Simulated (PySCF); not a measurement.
Gas-phase reaction: 2 GeO + 4 HOF → 2 GeH2F2 + 3 O2

Method: PySCF energies (xtb for GFN2) plus ideal-gas RRHO corrections (1 bar). † marks an energy on the PBE0/def2-TZVP geometry and frequencies; other levels use their own. CCSD(T) freezes the core. 6-31G* has spherical d functions here. Open shells (unrestricted): O2 (multiplicity 3); the rest are closed-shell singlets. GFN2 has no spin-polarisation term. Ge: all electrons, no relativistic terms. GeH2F2: computed as isolated molecules; such fragments, hydroxides, amides, oligomers or adducts are transient or little studied in the gas. CCSD(T) isn't extrapolated to the basis-set limit; its ΔH°(298 K) is -809.6 kJ in def2-SVP and -762.8 kJ in def2-TZVPP. The harmonic model lacks anharmonicity and excited electronic states, which grow with temperature; levels with a mode under 35 cm⁻¹ are left out. Warning, large T1 diagnostic: GeO (CCSD(T)/def2-SVP†, CCSD(T)/def2-TZVPP†).

```json
[
 {"level": "CCSD(T)/def2-SVP†", "ΔE electronic, kJ": "-781", "ΔH°(298 K), kJ": "-810", "ΔS°(298 K), J/K": "-183", "ΔG°(1400 K), kJ": "-576"},
 {"level": "CCSD(T)/def2-TZVPP†", "ΔE electronic, kJ": "-734", "ΔH°(298 K), kJ": "-763", "ΔS°(298 K), J/K": "-183", "ΔG°(1400 K), kJ": "-530"},
 {"level": "GFN2-xTB", "ΔE electronic, kJ": "408", "ΔH°(298 K), kJ": "379", "ΔS°(298 K), J/K": "-164", "ΔG°(1400 K), kJ": "579"},
 {"level": "HF/6-31G*", "ΔE electronic, kJ": "-1161", "ΔH°(298 K), kJ": "-1193", "ΔS°(298 K), J/K": "-185", "ΔG°(1400 K), kJ": "-954"},
 {"level": "PBE/def2-SVP", "ΔE electronic, kJ": "-761", "ΔH°(298 K), kJ": "-786", "ΔS°(298 K), J/K": "-183", "ΔG°(1400 K), kJ": "-551"},
 {"level": "PBE/def2-TZVP†", "ΔE electronic, kJ": "-703", "ΔH°(298 K), kJ": "-732", "ΔS°(298 K), J/K": "-183", "ΔG°(1400 K), kJ": "-498"},
 {"level": "LDA/def2-TZVP†", "ΔE electronic, kJ": "-699", "ΔH°(298 K), kJ": "-727", "ΔS°(298 K), J/K": "-183", "ΔG°(1400 K), kJ": "-494"},
 {"level": "ωB97M-V/def2-TZVP†", "ΔE electronic, kJ": "-745", "ΔH°(298 K), kJ": "-773", "ΔS°(298 K), J/K": "-183", "ΔG°(1400 K), kJ": "-540"}
]
```
ΔH° is lowest at HF/6-31G* and highest at GFN2-xTB. No reference value is set beside these.
